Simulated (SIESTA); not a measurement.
## A self-consistent single point of Si (R-3m, 2 atoms in the cell) with SIESTA

Method of the run: GGA PBEsol, numerical atomic orbitals DZP, PseudoDojo PBEsol standard norm-conserving potentials (rewritten from UPF to PSML) (SIESTA).

The input file:

```
# files in the folder: Si.psml (PseudoDojo PBEsol standard)
SystemName  Si
SystemLabel Si

NumberOfAtoms                2
NumberOfSpecies              1
%block ChemicalSpeciesLabel
  1 14 Si
%endblock ChemicalSpeciesLabel
LatticeConstant              1.0 Ang
%block LatticeVectors
     0.000000000    2.707354000    2.707354000
     2.707354000    0.000000000    2.707354000
     2.707354000    2.707354000    0.000000000
%endblock LatticeVectors
AtomicCoordinatesFormat      ScaledCartesian
%block AtomicCoordinatesAndAtomicSpecies
     0.028865808    0.028865808    0.028865808  1
     1.353677000    1.353677000    1.353677000  1
%endblock AtomicCoordinatesAndAtomicSpecies

XC.functional                GGA
XC.authors                   PBEsol
PAO.BasisSize                DZP
PAO.EnergyShift              0.01 Ry
MeshCutoff                   300 Ry
%block kgrid.MonkhorstPack
    8   0   0  0.0
    0   8   0  0.0
    0   0   8  0.0
%endblock kgrid.MonkhorstPack
OccupationFunction           FD
ElectronicTemperature        116.05 K

MaxSCFIterations             150
SCF.Mixer.Method             Broyden
SCF.Mixer.Weight             0.2
SCF.Mixer.History            6
SCF.DM.Tolerance             1.0E-05
Diag.ParallelOverK           true
WriteForces                  true
```

Output (repeated stretches shortened):

```
reinit: Reading from file input.fdf

reinit: System Name: Si
reinit: System Label: Si

coor:   Atomic-coordinates input format  =     Cartesian coordinates
coor:                                          (in units of alat)

siesta: Atomic coordinates (Bohr) and species
siesta:      0.05455   0.05455   0.05455  1        1
siesta:      2.55808   2.55808   2.55808  1        2

siesta: System type = bulk

initatomlists: Number of atoms, orbitals, and projectors:      2    26    36

siesta: ******************** Simulation parameters ****************************
redata: Spin configuration                          = none
redata: Time-Reversal Symmetry                      = T
redata: Number of Atomic Species                    =        1
redata: Mesh Cutoff                                 =   300.0000 Ry
redata: Net charge of the system                    =     0.0000 |e|
redata: Min. number of SCF Iter                     =        0
redata: Max. number of SCF Iter                     =      150
redata: SCF convergence failure will abort job
redata: SCF mix quantity                            = Hamiltonian
redata: Mix DM or H after convergence               =   F
redata: Recompute H after scf cycle                 =   F
redata: Mix DM in first SCF step                    =   T
redata: No kicks to SCF
redata: DM Mixing Weight for Kicks                  =     0.5000
redata: Require Harris convergence for SCF          =   F
redata: Harris energy tolerance for SCF             =     0.000100 eV
redata: Require DM convergence for SCF              =   T
redata: DM tolerance for SCF                        =     0.000010
redata: Require EDM convergence for SCF             =   F
redata: EDM tolerance for SCF                       =     0.001000 eV
redata: Require H convergence for SCF               =   T
redata: Hamiltonian tolerance for SCF               =     0.001000 eV
redata: Require (free) Energy convergence for SCF   =   F
redata: (free) Energy tolerance for SCF             =     0.000100 eV
redata: Using DFT-D3 dispersion                     =   F
redata: Using Saved Data (generic)                  =   F
redata: Method of Calculation                       = Diagonalization
redata: Electronic Temperature                      =   116.0500 K
redata: Number of TDED substeps                     =        3
redata: Dynamics option                             = Single-point calculation
redata: Save all siesta data in one NC              =   F
redata: ***********************************************************************

%block SCF.Mixers
  Broyden
%endblock SCF.Mixers

%block SCF.Mixer.Broyden
  # Mixing method
  method broyden

  # Mixing options
  weight 0.2000
  weight.linear 0.2000
  weight.prime 0.2000
  history 6
%endblock SCF.Mixer.Broyden

DM_history_depth set to one: no extrapolation allowed by default for geometry relaxation
Size of DM history Fstack: 1
Total number of electrons:     8.000000
Total ionic charge:     8.000000

* ProcessorY, Blocksize:    1  27

* Orbital distribution balance (max,min):    26    26

k-point displ. along   1 input, could be:     0.00    0.50
k-point displ. along   2 input, could be:     0.00    0.50
k-point displ. along   3 input, could be:     0.00    0.50
 Kpoints in:          320 . Kpoints trimmed:          296

siesta: k-grid: Number of k-points = 296
siesta: k-points from Monkhorst-Pack grid
siesta: k-cutoff (effective) =    15.315 Ang
siesta: k-point supercell and displacements
siesta: k-grid:     8     0     0      0.000
siesta: k-grid:     0     8     0      0.000
siesta: k-grid:     0     0     8      0.000

diag: Algorithm                                     = D&C
diag: Parallel over k                               =   F
diag: Use parallel 2D distribution                  =   F
diag: Parallel block-size                           = 27
diag: Parallel distribution                         =     1 x     1
diag: Used triangular part                          = Lower
diag: Absolute tolerance                            =  0.100E-15
diag: Orthogonalization factor                      =  0.100E-05
diag: Memory factor                                 =  1.0000

superc: Internal auxiliary supercell:     5 x     5 x     5  =     125
superc: Number of atoms, orbitals, and projectors:    250   3250   4500

                        Single-point calculation

superc: Internal auxiliary supercell:     5 x     5 x     5  =     125
superc: Number of atoms, orbitals, and projectors:    250   3250   4500

outcell: Unit cell vectors (Ang):
        0.000000    2.707354    2.707354
        2.707354    0.000000    2.707354
        2.707354    2.707354    0.000000

outcell: Cell vector modules (Ang)   :    3.828777    3.828777    3.828777
outcell: Cell angles (23,13,12) (deg):     60.0000     60.0000     60.0000
outcell: Cell volume (Ang**3)        :     39.6885
new_DM -- step:     1
Initializing Density Matrix...

Attempting to read DM from file... Failed...
DM filled with atomic data:

InitMesh: MESH = 36 x 36 x 36 = 46656
InitMesh: Mesh cutoff (required, used) =   300.000   366.504 Ry

stepf: Fermi-Dirac step function

        iscf     Eharris(eV)        E_KS(eV)     FreeEng(eV)     dDmax    Ef(eV) dHmax(eV)
   scf:    1     -229.161665     -230.008413     -230.008413  1.619285 -4.400961  0.305191
   scf:    2     -230.015943     -230.012231     -230.012231  0.007358 -4.360379  0.227377
   scf:    3     -230.021187     -230.017189     -230.017189  0.022111 -4.253729  0.002910
   scf:    4     -230.017200     -230.017194     -230.017194  0.000185 -4.253433  0.002550
   scf:    5     -230.017202     -230.017198     -230.017198  0.000219 -4.253329  0.001865
   scf:    6     -230.017203     -230.017201     -230.017201  0.000184 -4.252952  0.001290
   [... 3 lines left out ...]
   scf:   10     -230.017203     -230.017203     -230.017203  0.000036 -4.252778  0.000276
   scf:   11     -230.017203     -230.017203     -230.017203  0.000022 -4.252965  0.000201
   scf:   12     -230.017203     -230.017203     -230.017203  0.000015 -4.253090  0.000151
   scf:   13     -230.017203     -230.017203     -230.017203  0.000010 -4.252712  0.000117
   scf:   14     -230.017203     -230.017203     -230.017203  0.000008 -4.252779  0.000091

SCF Convergence by DM+H criterion
max |DM_out - DM_in|         :     0.0000076780
max |H_out - H_in|      (eV) :     0.0000905429
SCF cycle converged after 14 iterations

Using DM_out to compute the final energy and forces

siesta: E_KS(eV) =             -230.0172

siesta: E_KS - E_eggbox =      -230.0172

siesta: Atomic forces (eV/Ang):
     1   -0.443964   -0.443964   -0.443964
     2    0.444176    0.444176    0.444176
   Tot    0.000211    0.000211    0.000211
   Max    0.444176
   Res    0.444070    sqrt( Sum f_i^2 / 3N )
   Max    0.444176    constrained

Stress tensor Voigt[x,y,z,yz,xz,xy] (kbar):      -15.87      -15.87      -15.87      -13.82      -13.82      -13.82
(Free)E + p*V (eV/cell)     -229.6241
Target enthalpy (eV/cell)     -230.0172

siesta: Program's energy decomposition (eV):
siesta: Ebs     =       -77.610778
siesta: Eions   =       422.716222
siesta: Ena     =       155.009093
siesta: Ekin    =        83.142045
siesta: Enl     =        34.892968
siesta: Eso     =         0.000000
siesta: Edftu   =         0.000000
siesta: DEna    =         3.129877
siesta: DUscf   =         0.299521
siesta: DUext   =         0.000000
siesta: Ex      =       -72.958345
siesta: Ec      =       -10.816141
siesta: Exc     =       -83.774486
siesta: Eharris =      -230.017203
siesta: Etot    =      -230.017203
siesta: FreeEng =      -230.017203

siesta: Atomic forces (eV/Ang):
siesta:      1   -0.443964   -0.443964   -0.443964
siesta:      2    0.444176    0.444176    0.444176
siesta: ----------------------------------------
siesta:    Tot    0.000211    0.000211    0.000211

siesta: Stress tensor (static) (eV/Ang**3):
siesta:    -0.009904   -0.008627   -0.008627
siesta:    -0.008627   -0.009904   -0.008627
siesta:    -0.008627   -0.008627   -0.009904

siesta: Cell volume =         39.688541 Ang**3

siesta: Pressure (static):
siesta:                Solid            Molecule  Units
siesta:           0.00010786         -0.00005358  Ry/Bohr**3
siesta:           0.00990360         -0.00491955  eV/Ang**3
siesta:          15.86731071         -7.88198410  kBar
```

The run converged in 14 iterations.

The starting cell has typed, rounded lattice constants, without a prior relaxation at this level. Its lattice was rescaled by up to half a per cent. One atom was moved a little off its site on purpose. Values carry the incompleteness of an atom-centred basis.
